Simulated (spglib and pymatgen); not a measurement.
```cif
data_Ba4Sn4
_chemical_formula_sum 'Ba4 Sn4'
_space_group_name_H-M_alt 'Cmcm'
_space_group_IT_number 63
_space_group_name_Hall '-C 2c 2'
_cell_length_a 5.36613
_cell_length_b 12.72582
_cell_length_c 4.71514
_cell_angle_alpha 90.000
_cell_angle_beta 90.000
_cell_angle_gamma 90.000
loop_
_atom_site_label
_atom_site_type_symbol
_atom_site_symmetry_multiplicity
_atom_site_Wyckoff_symbol
_atom_site_fract_x
_atom_site_fract_y
_atom_site_fract_z
_atom_site_occupancy
Ba1 Ba 4 c 0.00000 0.13558 0.75000 1
Sn1 Sn 4 c 0.00000 0.57206 0.25000 1
```

Problem. How many optical modes are there at Γ, of which symmetry, and which show in IR and Raman spectra?

Solution. Point group mmm, 4 atoms in the primitive cell, 12 modes. Γ = 2Ag + 2B1g + 2B3g + 2B1u + 2B2u + 2B3u. Acoustic: B1u + B2u + B3u. IR active: B1u + B2u + B3u. Raman active: 2Ag + 2B1g + 2B3g. Silent: none. (Labels as in phonopy's character tables, standard setting.)

The structure is the DFT-relaxed one (GGA, GGA+U or r2SCAN) of Materials Project entry mp-872. By spglib and pymatgen, symprec 0.01 Å.
